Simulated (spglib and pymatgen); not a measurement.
```yaml
crystal:
  lattice:
    - [6.57377, 0.00000, 0.00000]
    - [0.00000, 6.57377, 0.00000]
    - [0.00000, 0.00000, 7.63773]
  atoms:
    - { symbol: Rb, position: [0.00000, 0.00000, 0.50000] }
    - { symbol: Rb, position: [0.50000, 0.50000, 0.50000] }
    - { symbol: Mo, position: [0.50000, 0.00000, 0.09075] }
    - { symbol: Mo, position: [0.00000, 0.50000, 0.90925] }
    - { symbol: P, position: [0.50000, 0.50000, 0.00000] }
    - { symbol: P, position: [0.00000, 0.00000, 0.00000] }
    - { symbol: Cl, position: [0.00000, 0.50000, 0.56739] }
    - { symbol: Cl, position: [0.50000, 0.00000, 0.43261] }
    - { symbol: O, position: [0.18688, 0.00000, 0.12381] }
    - { symbol: O, position: [0.50000, 0.68688, 0.12381] }
    - { symbol: O, position: [0.81312, 0.00000, 0.12381] }
    - { symbol: O, position: [0.50000, 0.31312, 0.12381] }
    - { symbol: O, position: [0.68688, 0.50000, 0.87619] }
    - { symbol: O, position: [0.00000, 0.81312, 0.87619] }
    - { symbol: O, position: [0.31312, 0.50000, 0.87619] }
    - { symbol: O, position: [0.00000, 0.18688, 0.87619] }
    - { symbol: O, position: [0.50000, 0.00000, 0.86785] }
    - { symbol: O, position: [0.00000, 0.50000, 0.13215] }
```

Q: Give the reciprocal lattice vectors (with 2π) and the volume of the Brillouin zone.

A: rows in 1/Å:
```
0.9558  0.0000  0.0000
0.0000  0.9558  0.0000
0.0000  0.0000  0.8227
```

Zone volume 0.7515 Å⁻³.

Q: How many irreducible k-points remain of a Γ-centred 7×7×6 mesh, with time reversal?

A: 40 of 294.

The structure is the DFT-relaxed one (GGA, GGA+U or r2SCAN) of Materials Project entry mp-555152. Worked out with spglib and pymatgen to 0.01 Å.
